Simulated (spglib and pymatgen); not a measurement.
## Cs3Y2Br9 structure problem

Space group R-3c, hexagonal axes (No. 167); a = b = 13.7136 Å, c = 19.6231 Å, α = β = 90.00°, γ = 120.00°

```
atom  site  symmetry       x       y       z
----  ----  --------  ------  ------  ------
Cs     18e        .2  0.3393  0.3393  0.7500
Y      12c        3.  0.0000  0.0000  0.1509
Br     36f         1  0.1788  0.0068  0.0873
Br     18e        .2  0.1569  0.1569  0.2500
```

**Question.** Treat the ions as point charges Cs +1, Y +3, Br -1: what are the Madelung potentials and the lattice sum per formula unit?

**Answer.** Ewald energy -108.25 eV per Cs3Y2Br9 (-10444 kJ/mol). Potentials: Cs (18e) -7.56 V, Y (12c) -19.50 V, Br (36f) 7.79 V, Br (18e) 10.04 V (zero of potential: the cell average). This is the point-charge term alone, without repulsion, polarisation or covalency.

Structure: Materials Project mp-568937, relaxed with DFT. Worked out with spglib and pymatgen to 0.01 Å.
